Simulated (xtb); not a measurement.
dichlorodifluoromethane (CCl2F2), singlet, at a GFN2-xTB geometry. Base run: GFN2-xTB (xtb).

Here is a job for xtb.
```
$ xtb mol.xyz --gfn 2 --chrg 0 --uhf 0 --json

# file mol.xyz
5

F     -0.07568153    -1.18441871    -1.00793111
C     -0.02772612    -0.33888056     0.01794289
F     -0.10865886    -1.06866927     1.12722657
Cl    -1.40522901     0.77404077    -0.06366532
Cl     1.51260667     0.53837542    -0.00582389
```

Each row names what was changed in the base input (with any setting that the change needs).

| change | ΔE vs base (kcal/mol) | SCF cycles | dipole (D) |
|---|---|---|---|
| base | 0.000 | 11 | 0.95 |
| charge = 0; multiplicity = 5 | 336.4 | 17 | 0.20 |
| charge = 0; multiplicity = 3 | 142.2 | 13 | 0.29 |
| charge = 1; multiplicity = 4 | 535.9 | 19 | - |
| charge = -1; multiplicity = 2 | -88.4 | 11 | - |
| charge = 2; multiplicity = 1 | 926.9 | 20 | - |
| charge = 1; multiplicity = 2 | 378.9 | 14 | - |

All states are at the same geometry, so the differences are vertical. In GFN-xTB differences between charges lack an empirical shift and aren't ionisation energies, and spin states lack spin polarisation.
